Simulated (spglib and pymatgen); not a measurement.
**Sc$_{3}$InB structure problem**

The cell below is in an arbitrary setting: basis, origin, orientation and order of atoms are not standard.

```xyz
5
Lattice="0.0000 0.0000 -4.6890 -4.6890 4.6890 0.0000 4.6890 0.0000 4.6890" Properties=species:S:1:pos:R:3 pbc="T T T"
B      3.2616     0.7947     1.3589
In     0.9171     3.1392     3.7034
Sc     0.9171     0.7947     1.3589
Sc     3.2616     0.7947     3.7034
Sc    -1.4274     3.1392     1.3589
```

**Question.** What is the symmetry of this crystal? Give space group, standard cell and sites.

**Answer.** Cubic, point group m-3m, Pearson symbol cP5, anti-perovskite structure; the primitive cell holds 5 atoms. Sites, in one of the equivalent choices of origin:

Space group Pm-3m (No. 221); a = 4.6890 Å, b = 4.6890 Å, c = 4.6890 Å, α = 90.00°, β = 90.00°, γ = 90.00°

```tsv
atom	site	symmetry	x	y	z
Sc	3c	4/mm.m	0.0000	0.5000	0.5000
In	1a	m-3m	0.0000	0.0000	0.0000
B	1b	m-3m	0.5000	0.5000	0.5000
```

Structure: Materials Project mp-19726, relaxed with DFT. (spglib and pymatgen; tolerance 0.01 Å.)
